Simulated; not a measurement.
## The stack of H-CC-H chair under graphene, shifted by two thirds of the diagonal between two gates

Aim: charge, voltage and capacitance of the stack of H-CC-H chair under graphene, shifted by two thirds of the diagonal in a field-effect set-up.

Calculated with an electronic-structure code; plane-wave DFT, PBE-D3(BJ), built-in PAW, in the first sound run; inputs show where later runs differ.

## 1. The structure

The cell holds 6 atoms: 2 H and 4 C. Its edges and angles: a = 2.487 Å, b = 2.487 Å, c = 23.472 Å, α = 90.0°, β = 90.0°, γ = 120.0°. Regions: layer 1: H-CC-H chair, 4 atoms (2 H and 2 C); layer 2: graphene, 2 atoms (2 C). Vacuum lies along c.

## 2. Relaxation

The starting cell is a guess, so the in-plane lattice and the atoms are relaxed first, with the slab cut off from its images along the normal. The program lengthens the vector along the normal by itself, so c and the volume that it reports differ from the typed ones.

Input file input.yaml:

```yaml
crystal:
  lattice:
    - [2.4875, 0.0, 0.0]
    - [-1.24375, 2.1542381919, 0.0]
    - [0.0, 0.0, 23.4716666667]
  atoms:
    - { symbol: H, position: [0.6666666667, 0.3333333333, 0.3834410282] }
    - { symbol: C, position: [0.6666666667, 0.3333333333, 0.429027906] }
    - { symbol: C, position: [0.3333333333, 0.6666666667, 0.4506142157] }
    - { symbol: H, position: [0.3333333333, 0.6666666667, 0.4962010935] }
    - { symbol: C, position: [0.3333333333, 0.6666666667, 0.6165589718] }
    - { symbol: C, position: [0.0, 0.0, 0.6165589718] }
  periodic: [true, true, false]
kpoints:
  mp_grid: { grid: [18, 18, 1] }
hamiltonian:
  xc: pbe
  dispersion: d3bj
scf:
  occupations: { method: fermi_dirac, width: 0.05 }
  convergence: { dr2_threshold: 1.0e-09 }
relax:
  f_tol: 0.004
  max_steps: 90
  cell: {}
output:
  write_potential: true
  write_density: true
  volumetric_format: npy
```

Run with:

```sh
$ dft run input.yaml --threads 4 --pin off --max-ram 6144MiB --backend cpu --events-out ev --progress --plain --runs-dir out
```

Numbers of over 12 decimals in the logs are rounded to 6 here.

Log:

```text
Warning: crystal.periodic: the lattice vector that does not repeat stood 0.000° off the slab's normal, 23.472 Å along it as the deck builds it. The run solves the slab on a vector along the normal, 34.743 Å long, with every atom where it was (on the deck's vector they left 18.00 Å outside them, and the widest stretch free of ions among them is 2.83 Å). A fractional position that the run reports is one of the run's ce [...]
Warning: relax.cell: scf.convergence.dr2_threshold = 1e-9 eV is looser than the 2.50655391335e-10 eV advised for a relaxation that steers and ends on the stress (1e-10 eV for each atom of the cell: 6, times the square of relax.cell.stress_2d_tol = 0.05 N/m over 15.5 Å (the atoms' height at the walk's start and 5 Å past either face), 3.232e-2 GPa, over a crystal's default 0.05). What an SCF threshold leaves in a stress goes as its square root, and in the free energy as the threshold itself, and one threshold admits the most on a small cell: [figures from the program's tests cut] Set scf.convergence.dr2_threshold to 2.50655391335e-10 eV or tighter. [rest of the remark cut]
crystal.periodic: the lattice vector that does not repeat stood 0.000° off the slab's normal, 23.472 Å along it as the deck builds it. The run solves the slab on a vector along the normal, 34.743 Å long, with every atom where it was (on the deck's vector they left 18.00 Å outside them, and the widest stretch free of ions among them is 2.83 Å). A fractional position that the run reports is one of the run's cell, which [...]
Engine: dft, aarch64-unknown-linux-gnu
Pseudopotentials: kind: paw
Pseudopotential: H, paw, valence charge 1, recommended cutoff 420 eV (normal), H.paw
Pseudopotential: C, paw, valence charge 4, recommended cutoff 420 eV (normal), C.paw
Functional definition: PBE
  parameter kappa = 0.804
  parameter beta = 0.066725
  exchange = pbe_x(kappa = kappa, mu = beta*pi^2/3)
  correlation = pbe_c(beta = beta)
Crystal: 6 atoms, lattice volume = 186.178 Å³
Basis set: ecut = 420 eV, 3495 PW (Γ), exchange–correlation on 36×36×480 points (8 copies of the dense FFT grid, shifted against one another)
Bands: 15, of which v1, the nominal top of the filled ones, is band 9 counted from 1 (8 counted from 0)
Symmetry: 6 space group operations
Space group: P3m1 (ITA 156), of the structure as read, at distance tolerance 5.7e-5 Å
k-points: 37 of 324 (time reversal used)
Non-local potential: H, projectors of the file, l = 0: 2, l = 1: 1
Non-local potential: C, projectors of the file, l = 0: 2, l = 1: 2, l = 2: 1
PAW form: soft (Blöchl's): semilocal exchange-correlation on the pseudo side does not see the compensation charge
PAW one-centre angular grid: H, 110 points (default); XC on 64 Gauss nodes
PAW one-centre angular grid: C, 110 points (default); XC on 64 Gauss nodes
Initial density: superposition of atomic densities (neutral atoms: chi_scale 0, normalization atom), corrected by the library's trained network
Initial wavefunctions: pseudopotential atomic-orbital guess
Functional: x = pbe(κ = 0.804, μ = 0.219515), c = pbe(β = 0.066725)
SCF iter   1: F=—  HF=-1036.343076 eV  |F-HF|=—  |Δ(HF+E_count)|=         —  Δρ=2.40e-3  dr2=5.36e-2  ethr=1.77e-3  ⟨swp⟩=10.8  Hψ=5072  notcnv=0  defer=9
preconditioner: auto → LDOS  [metal: Δε(μ)=0.001 eV  Ē_g=15.204 eV  σ=0.050 eV  W_gap=0.01  n_scr=20 (ndim 8)  ℏωp=11.5 eV  f_vac=0.743  D(μ)=0.12/eV (n_scr^D=2)  β→1.0]
SCF iter   2: F=—  HF=-1036.452731 eV  |F-HF|=—  |Δ(HF+E_count)|=   1.10e-1  Δρ=7.99e-3  dr2=1.61e0  ethr=2.98e-4  ⟨swp⟩=5.8  Hψ=1747  notcnv=0  defer=58  recentre
SCF iter   3: F=—  HF=-1036.337633 eV  |F-HF|=—  |Δ(HF+E_count)|=   1.15e-1  Δρ=1.72e-3  dr2=3.64e-2  ethr=2.98e-4  ⟨swp⟩=4.7  Hψ=1665  notcnv=0  defer=46
SCF iter   4: F=—  HF=-1036.330117 eV  |F-HF|=—  |Δ(HF+E_count)|=   7.52e-3  Δρ=8.74e-4  dr2=1.41e-2  ethr=2.02e-4  ⟨swp⟩=2.6  Hψ=1074  notcnv=0  defer=50
SCF iter   5: F=—  HF=-1036.326579 eV  |F-HF|=—  |Δ(HF+E_count)|=   3.54e-3  Δρ=1.83e-4  dr2=4.53e-4  ethr=7.84e-5  ⟨swp⟩=3.4  Hψ=989  notcnv=0  defer=50
SCF iter   6: F=—  HF=-1036.326571 eV  |F-HF|=—  |Δ(HF+E_count)|=   8.16e-6  Δρ=7.37e-5  dr2=4.18e-5  ethr=2.52e-6  ⟨swp⟩=2.9  Hψ=1264  notcnv=0  defer=45
SCF iter   7: F=—  HF=-1036.326597 eV  |F-HF|=—  |Δ(HF+E_count)|=   2.58e-5  Δρ=5.56e-5  dr2=4.95e-5  ethr=2.32e-7  ⟨swp⟩=2.8  Hψ=897  notcnv=0  defer=45
SCF iter   8: F=—  HF=-1036.326593 eV  |F-HF|=—  |Δ(HF+E_count)|=   3.91e-6  Δρ=2.11e-5  dr2=7.42e-6  ethr=2.32e-7  ⟨swp⟩=1.1  Hψ=512  notcnv=0  defer=45
SCF iter   9: F=—  HF=-1036.326588 eV  |F-HF|=—  |Δ(HF+E_count)|=   4.84e-6  Δρ=7.35e-6  dr2=7.18e-7  ethr=4.12e-8  ⟨swp⟩=2.4  Hψ=801  notcnv=0  defer=45
SCF iter  10: F=—  HF=-1036.326580 eV  |F-HF|=—  |Δ(HF+E_count)|=   8.64e-6  Δρ=2.91e-6  dr2=1.13e-7  ethr=3.99e-9  ⟨swp⟩=1.7  Hψ=675  notcnv=0  defer=45
SCF iter  11: F=-1036.326579 eV  HF=-1036.326579 eV  |F-HF|=1.43e-10  |Δ(HF+E_count)|=   1.26e-8  Δρ=3.47e-7  dr2=2.89e-10  ethr=5.56e-12  ⟨swp⟩=9.8  Hψ=4164  notcnv=0
SCF 1 converged in 11 iterations: F = -1036.326579 eV  dr2 = 2.89e-10
  greatest PAW one-centre occupation: 0.667 electrons in one spin orbital (limit 2), on the C atom at site 4 (counted from 0), in its partial waves of l = 0
relax step   1: F+E_penalty+E_count = -1036.32657949 eV  Δ(F+E_penalty+E_count) = +0.000e0 eV  max|allowed force component| = 2.263e0 eV/Å  Δτ_max = 0.0000 Å  P = +0.833 N/m  Ω = 186.178 Å³  fix = [c, alpha, beta]  reactions: c +0.000 N/m  (11 SCF iters, accepted)
Crystal: 6 atoms, lattice volume = 187.255 Å³
Basis set: ecut = 420 eV, 3567 PW (Γ), exchange–correlation on 36×36×480 points (8 copies of the dense FFT grid, shifted against one another)
Initial density: handed on by an earlier stage of this run
Initial wavefunctions: those handed on with the density
iter 1 solved again at ethr=8.84e-5 eV; its pass at ethr=3.10e-3 eV (dr2=1.59e-2 eV) is discarded
SCF iter   1: F=—  HF=-1036.386790 eV  |F-HF|=—  |Δ(HF+E_count)|=         —  Δρ=3.12e-3  dr2=1.55e-2  ethr=8.84e-5  ⟨swp⟩=2.8  Hψ=4275  notcnv=0
preconditioner: auto → LDOS  [insulator: Δε(μ)=0.845 eV  Ē_g=15.035 eV  σ=0.050 eV  W_gap=0.52  n_scr=20 (ndim 8)  ℏωp=11.5 eV  f_vac=0.750  D(μ)=0.14/eV (n_scr^D=4)  ε∞_Penn≈1.6  β→1.0]
SCF iter   2: F=—  HF=-1036.386300 eV  |F-HF|=—  |Δ(HF+E_count)|=   4.91e-4  Δρ=1.50e-3  dr2=1.45e-2  ethr=8.62e-5  ⟨swp⟩=3.8  Hψ=1665  notcnv=0  defer=18
SCF iter   3: F=—  HF=-1036.382482 eV  |F-HF|=—  |Δ(HF+E_count)|=   3.82e-3  Δρ=3.23e-4  dr2=5.99e-4  ethr=8.03e-5  ⟨swp⟩=3.0  Hψ=1218  notcnv=0  defer=48
[...]
SCF iter   7: F=—  HF=-1036.390743 eV  |F-HF|=—  |Δ(HF+E_count)|=   1.08e-5  Δρ=8.88e-6  dr2=8.26e-8  ethr=2.66e-8  ⟨swp⟩=2.5  Hψ=968  notcnv=0  defer=35
SCF iter   8: F=—  HF=-1036.390736 eV  |F-HF|=—  |Δ(HF+E_count)|=   7.00e-6  Δρ=2.05e-6  dr2=1.83e-8  ethr=4.59e-10  ⟨swp⟩=3.2  Hψ=1086  notcnv=0  defer=37
SCF iter   9: F=-1036.390736 eV  HF=-1036.390736 eV  |F-HF|=9.49e-10  |Δ(HF+E_count)|=   8.14e-9  Δρ=4.14e-7  dr2=3.24e-10  ethr=5.56e-12  ⟨swp⟩=8.9  Hψ=4066  notcnv=0
SCF 3 converged in 9 iterations: F = -1036.390736 eV  dr2 = 3.24e-10
relax step   3: F+E_penalty+E_count = -1036.39073596 eV  Δ(F+E_penalty+E_count) = -8.377e-3 eV  max|allowed force component| = 8.293e-2 eV/Å  Δτ_max = 0.0522 Å  P = -0.158 N/m  Ω = 186.986 Å³  energy of the carried Pulay correction = -6.881e-4 eV  fix = [c, alpha, beta]  reactions: c -0.000 N/m  (9 SCF iters, accepted)
[...]
relax step   4: F+E_penalty+E_count = -1036.39097970 eV  Δ(F+E_penalty+E_count) = -2.437e-4 eV  max|allowed force component| = 1.331e-2 eV/Å  Δτ_max = 0.0345 Å  P = -0.011 N/m  Ω = 186.920 Å³  energy of the carried Pulay correction = -6.316e-4 eV  fix = [c, alpha, beta]  reactions: c -0.000 N/m  (9 SCF iters, accepted)
[...]
relax step   5: F+E_penalty+E_count = -1036.39101534 eV  Δ(F+E_penalty+E_count) = -3.564e-5 eV  max|allowed force component| = 3.431e-3 eV/Å  Δτ_max = 0.0123 Å  P = +0.001 N/m  Ω = 186.917 Å³  energy of the carried Pulay correction = -6.292e-4 eV  fix = [c, alpha, beta]  reactions: c +0.000 N/m  (8 SCF iters, accepted)
Initial wavefunctions: pseudopotential atomic-orbital guess (no wavefunctions were taken with the density)
iter 1 solved again at ethr=3.43e-7 eV; its pass at ethr=3.10e-3 eV (dr2=6.17e-5 eV) is discarded
SCF iter   1: F=—  HF=-1036.391375 eV  |F-HF|=—  |Δ(HF+E_count)|=         —  Δρ=3.33e-5  dr2=9.52e-8  ethr=3.43e-7  ⟨swp⟩=5.1  Hψ=7360  notcnv=0
preconditioner: auto → LDOS  [insulator: Δε(μ)=0.848 eV  Ē_g=15.053 eV  σ=0.050 eV  W_gap=0.57  n_scr=20 (ndim 8)  ℏωp=11.5 eV  f_vac=0.746  D(μ)=0.15/eV (n_scr^D=4)  ε∞_Penn≈1.6  β→1.0]
SCF iter   2: F=—  HF=-1036.391688 eV  |F-HF|=—  |Δ(HF+E_count)|=   3.12e-4  Δρ=2.46e-6  dr2=1.68e-8  ethr=5.29e-10  ⟨swp⟩=4.0  Hψ=1551  notcnv=0  defer=3
SCF iter   3: F=—  HF=-1036.391687 eV  |F-HF|=—  |Δ(HF+E_count)|=   6.60e-7  Δρ=1.30e-6  dr2=4.46e-9  ethr=9.34e-11  ⟨swp⟩=2.4  Hψ=944  notcnv=0  defer=3
iter 4 met the thresholds in force, and the SCF goes on: an eigenvalue changes by 9.88 meV, over its tolerance of 1.15 meV (output.eigenvalues, Limitations)
SCF iter   4: F=-1036.391687 eV  HF=-1036.391687 eV  |F-HF|=5.76e-8  |Δ(HF+E_count)|=   4.22e-7  Δρ=2.94e-7  dr2=5.79e-10  ethr=5.56e-12  ⟨swp⟩=14.5  Hψ=5118  notcnv=0
iter 5 met the thresholds in force, and the SCF goes on: an eigenvalue changes by 4.82 meV, over its tolerance of 1.06 meV (output.eigenvalues, Limitations)
SCF iter   5: F=-1036.391687 eV  HF=-1036.391687 eV  |F-HF|=1.89e-8  |Δ(HF+E_count)|=   3.91e-8  Δρ=1.01e-7  dr2=7.69e-11  ethr=3.22e-12  ⟨swp⟩=8.7  Hψ=3657  notcnv=0
Mixer restart at iter 5: flushing history
SCF iter   6: F=-1036.391687 eV  HF=-1036.391687 eV  |F-HF|=9.62e-10  |Δ(HF+E_count)|=   1.91e-8  Δρ=2.49e-7  dr2=1.02e-9  ethr=1.00e-12  ⟨swp⟩=2.8  Hψ=885  notcnv=0  κ⁻¹=1.0e0(r=1)
SCF iter   7: F=-1036.391687 eV  HF=-1036.391687 eV  |F-HF|=9.78e-11  |Δ(HF+E_count)|=  1.84e-10  Δρ=6.48e-8  dr2=7.60e-11  ethr=1.00e-12  ⟨swp⟩=8.1  Hψ=3706  notcnv=0
SCF 6 converged in 7 iterations: F = -1036.391687 eV  dr2 = 7.60e-11
relax step   6: F+E_penalty+E_count = -1036.39168737 eV  Δ(F+E_penalty+E_count) = -6.720e-4 eV  max|allowed force component| = 3.761e-3 eV/Å  Δτ_max = 0.0000 Å  P = +0.011 N/m  Ω = 186.917 Å³  fix = [c, alpha, beta]  reactions: c +0.000 N/m  stress off target by 1.07e-2 N/m on what of the cell is left free  SCF on the basis re-selected at this cell (its energy is not comparable with the rows above)  (7 SCF iters)
basis re-selected at this cell: Δ(F+E_penalty+E_count) = -6.720e-4 eV, ΔP = +0.009 N/m vs the last step (what re-selecting the basis moved, of the pressure what is left beyond the Pulay correction that the steps carried, after the strain that the cell walked since its last selection, with what the two solves' SCF thresholds leave and, on support functions, any second-order correction that the steps lacked; it is no m [...]
WARN: The output density's exchange-correlation potential varies sharply where the density is thin. Do not read a vacuum level from v_tot or v_xc, or from such a field of the output density. On a cell that repeats whose density bears no net charge and no dipole along the vacuum's axis use v_es (v_loc + v_h of the components); under efield.dipole_correction with no amplitude use v_es + v_field, which holds any externa [...]
SCF converged after 7 iterations
an eigenvalue changed by more than its tolerance at an iteration that met the thresholds in force, so the SCF went on 2 times, its first undamped step at iteration 5: the last check found none over its tolerance
Free energy (F): -1036.391687 eV
Harris-Foulkes:  -1036.391687 eV  (|F-HF|=9.78e-11)
Internal energy: -1036.390541 eV  (E = F + TS)
E sigma→0 (E₀):  -1036.391114 eV
Entropy (-TS):   -0.001146 eV (-0.191 meV/atom)
Fermi energy:    -4.394379 eV
--- Per-component energies (eV) ---
  E_band       = -224.556415
  E_kinetic    = 393.850524
  E_local      = -34500.627306  (includes V_loc(G=0)·N_el)
  E_nonlocal   = 111.556979
  E_hartree    = 17030.951538
  E_xc         = -211.311612
  E_vxc        = -262.751939  (∫ρ·V_xc dr)
  E_paw        = -398.386419  (= ΣΔE_a)
  E_vpaw       = -28.485411  (= ΣTr[D̂ρ^β])
  E_aug_tail   = -0.002721  (compensation charges beyond the density's cutoff)
  E_ewald      = 16538.116265
  E_disp       = -0.537789  (pairwise vdW)
  E_smearing   = -0.001146  (= −TS)
  E_closure    = 0.000000  (closes the sum)
  Σ components = -1036.391687   (vs F -1036.391687, Δ=0.00e0)
--- Forces (eV/Å), atoms counted from 1 ---
  atom   1  H     -0.00000000    -0.00000000    -0.00083894
  atom   2  C      0.00000000     0.00000000    -0.00375981
  atom   3  C     -0.00000000    -0.00000000     0.00348349
  atom   4  H     -0.00000000     0.00000000     0.00153389
  atom   5  C      0.00000000     0.00000000     0.00007908
  atom   6  C      0.00000000    -0.00000000    -0.00049300
  max |Σ_I F_I| component: 4.72e-6 eV/Å
--- 2D stress c σ (N/m, compression-positive) ---
        0.010736       0.000000      -0.000000
        0.000000       0.010736      -0.000000
       -0.000000      -0.000000       0.000000
  P = ½ c Tr σ = 0.0107 N/m
--- Band table (eV; the first three rows and the last of 37) ---
  k-point 0: bands = [... 5 lower, -7.4547, -7.4547, -4.4914, -4.4914, -1.1421, -0.5931, 0.2728, 0.4521, ... 2 higher]
  k-point 1: bands = [... 5 lower, -7.6207, -7.6063, -4.8604, -4.6498, -1.0460, -0.5015, 0.3697, 0.5502, ... 2 higher]
  k-point 2: bands = [... 5 lower, -8.0088, -7.5215, -5.8290, -5.0662, -0.7621, -0.2297, 0.6572, 0.8436, ... 2 higher]
  k-point 36: bands = [... 5 lower, -12.1689, -8.7727, -8.7439, -4.4097, -4.4081, 3.4420, 5.2405, 5.6448, ... 2 higher]
  the weakly bound empty levels are not read free of the cell's end (no_gap_told)
--- Relaxed structure (5 steps of the walk, 5 accepted, 1 SCFs on fresh bases) ---
  F+E_penalty+E_count = -1036.39168737 eV   max|allowed force component| = 3.761e-3 eV/Å   (the final SCF, on the basis selected at the relaxed cell)
  cell:  # Å, volume = 186.9167 Å³
    - [2.492430, 0, 0]
    - [-1.246215, 2.158508, 0]
    - [0, 0, 34.743333]
  atoms:
    - { symbol: H, position: [0.666667, 0.333333, 0.258363] }
    - { symbol: C, position: [0.666667, 0.333333, 0.290282] }
    - { symbol: C, position: [0.333333, 0.666667, 0.303629] }
    - { symbol: H, position: [0.333333, 0.666667, 0.335510] }
    - { symbol: C, position: [0.333333, 0.666667, 0.416898] }
    - { symbol: C, position: [2.4783097840666574e-17, 4.9566195682140947e-17, 0.416904] }
```

Elapsed: 14 s, on 4 threads of Arm Neoverse V2, shared host; peak memory 0.47 GiB.

Relaxation path:

| step | energy less that of the first step (eV) | largest force component (eV/Å) | volume (Å³) |
| --- | --- | --- | --- |
| 1 | 0.0000 | 2.2625 | 186.18 |
| 2 | -0.0558 | 0.6716 | 187.25 |
| 3 | -0.0642 | 0.0829 | 186.99 |
| 4 | -0.0644 | 0.0133 | 186.92 |
| 5 | -0.0644 | 0.0034 | 186.92 |
| 6* | -0.0651 | 0.0038 | 186.92 |

Relaxation steps marked * repeat the geometry before them on a plane-wave basis chosen anew for their cell, so energy and pressure can jump there.

The run keeps the 6 symmetry operations that it works with, so distortions that break them were not tested.

| cell as run | before | after | change |
| --- | --- | --- | --- |
| a (Å) | 2.487 | 2.492 | +0.2 % |
| b (Å) | 2.487 | 2.492 | +0.2 % |

The atoms that moved most (Å, along periodic axes as changes of fractional coordinates times the final cell, across vacuum about the mean position):

| atom | dx | dy | dz | length |
| --- | --- | --- | --- | --- |
| C3 | 0.000 | 0.000 | -0.028 | 0.028 |
| H1 | 0.000 | 0.000 | -0.024 | 0.024 |
| C2 | 0.000 | 0.000 | 0.015 | 0.015 |
| C6 | 0.000 | 0.000 | 0.013 | 0.013 |
| C5 | 0.000 | 0.000 | 0.013 | 0.013 |
| H4 | 0.000 | 0.000 | 0.010 | 0.010 |

Final coordinates:

```xyz
6
Lattice="2.4924 0.0000 0.0000 -1.2462 2.1585 0.0000 0.0000 0.0000 34.7433" Properties=species:S:1:pos:R:3
H     1.2462    0.7195    8.9764
C     1.2462    0.7195   10.0854
C     0.0000    1.4390   10.5491
H     0.0000    1.4390   11.6567
C     0.0000    1.4390   14.4844
C     0.0000    0.0000   14.4846
```

Numbers from this step:

```yaml
energy_at_zero_smearing: -1036.3911 eV
```

The lattice constant a goes from 2.487 to 2.492 Å.

[end of part 1 of 4]

[Logs are printed without paths, hosts, clocks, repeated set-up lines and the standing remarks that a program may print on its own settings, such as how far it seeks lower states.]

[Hosts, paths, dates, database ids (printed as entryN), source tags and the programs' standing remarks are cut or masked in the printed files.]

[Maps of the electrostatic potential energy from the program leave out the sawtooth potential of an applied field or a dipole correction, so their vacuum need not be flat; planar profiles and work functions include it.]
